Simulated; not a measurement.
Unnamed-code run on MgO (I4mm, 2 atoms in the cell): self-consistent single point.

Level of theory: PBE (plane waves, PAW; the unnamed code).

```
CELL_PARAMETERS angstrom
      0.00000     2.09869     2.09869
      2.09869     0.00000     2.09869
      2.09869     2.09869     0.00000
ATOMIC_POSITIONS crystal
  Mg 0.01191 0.01191 0.98809
  O  0.50000 0.50000 0.50000
```

Reference input (self-consistent single point, DFT, PBE, plane waves, default PAW files): basis.ecutwfc = 420 eV; kpoints.mp_grid.grid = 10 10 10; hamiltonian.xc = pbe; hamiltonian.pseudopotentials = {kind: paw} (the program's default PAW files); scf.occupations.method = fermi_dirac; scf.occupations.width = 0.02 eV. This run's input differs from it in these lines:

Input for the unnamed code:
```diff
@@ -11,2 +11,3 @@
   ecutwfc: 420.0 eV
+  ecutrho_ratio: 2
 kpoints:
```

Output (repeated stretches shortened):

```
SCF iter   1: F=—  HF=-2494.124599 eV  |F-HF|=—  |Δ(HF+E_count)|=         —  Δρ=5.36e-4  dr2=1.27e-5  ethr=1.77e-3  ⟨swp⟩=6.0  Hψ=7276  notcnv=0
all-band conjugate gradients solve this SCF's bands
preconditioner: auto → none
SCF iter   2: F=—  HF=-2494.125244 eV  |F-HF|=—  |Δ(HF+E_count)|=   6.45e-4  Δρ=3.79e-4  dr2=1.59e-5  ethr=7.94e-8  ⟨swp⟩=3.0  Hψ=3390  notcnv=0
SCF iter   3: F=—  HF=-2494.125250 eV  |F-HF|=—  |Δ(HF+E_count)|=   5.36e-6  Δρ=2.05e-4  dr2=4.22e-6  ethr=7.94e-8  ⟨swp⟩=2.0  Hψ=1579  notcnv=0
SCF iter   4: F=—  HF=-2494.125255 eV  |F-HF|=—  |Δ(HF+E_count)|=   5.59e-6  Δρ=3.65e-5  dr2=1.31e-7  ethr=2.64e-8  ⟨swp⟩=2.1  Hψ=1667  notcnv=0
iter 5 did not close the SCF: its close was put off for the readings that it lacked (scf_convergence_deferred on its scf_iter line)
SCF iter   5: F=-2494.125255 eV  HF=-2494.125255 eV  |F-HF|=8.58e-9  |Δ(HF+E_count)|=   3.71e-8  Δρ=8.57e-6  dr2=7.48e-9  ethr=8.18e-10  ⟨swp⟩=2.1  Hψ=1770  notcnv=0
SCF iter   6: F=-2494.125255 eV  HF=-2494.125255 eV  |F-HF|=1.99e-9  |Δ(HF+E_count)|=   3.08e-9  Δρ=4.04e-6  dr2=1.95e-9  ethr=4.67e-11  ⟨swp⟩=1.5  Hψ=3759  notcnv=0
SCF 1 converged in 6 iterations: F = -2494.125255 eV  dr2 = 1.95e-9
Free energy (F): -2494.125255 eV
Internal energy: -2494.125255 eV  (E = F + TS)
E sigma→0 (E₀):  -2494.125255 eV
Fermi energy:    10.698097 eV
--- Forces (eV/Å), atoms counted from 1 ---
  atom   1  Mg    -0.00000000     0.00000000    -0.29129649
  atom   2  O      0.00000000     0.00000000     0.29129878
--- Stress (GPa, compression-positive) ---
        7.208625       0.000000       0.000000
        0.000000       7.208625       0.000000
        0.000000       0.000000       8.149516
  P = ⅓ Tr σ = 7.5223 GPa (75.223 kbar)
  The stress holds the Pulay correction, which leaves out the density cutoff's part. Without it, at fixed plane waves, as pw.x and ABINIT print it …
settings of this run that can trade accuracy for cost: basis.ecutrho_ratio < 4. Do not mix this run's numbers with those of runs without the same settings …
```

The run converged in 6 iterations. Against the reference run the free energy falls by 4.2 meV/atom, the pressure goes from 6.73 to 7.52 GPa, the largest force hardly changes (0.292 to 0.291 eV/Å) and the gap on the mesh stays at 4.845 eV. The full log also holds: “WARN basis.ecutrho_ratio = 2 (ecutrho = 840 eV) is below the records' recommended cutoff”.

The starting cell has typed, rounded lattice constants, without a prior relaxation at this level. Its lattice was rescaled by up to half a per cent. One atom was moved a little off its site on purpose. The unnamed code's pressure includes its estimate of the finite-basis (Pulay) stress. Without the estimate this run gives 6.88 GPa. The cutoff lies below the one recommended for these files.
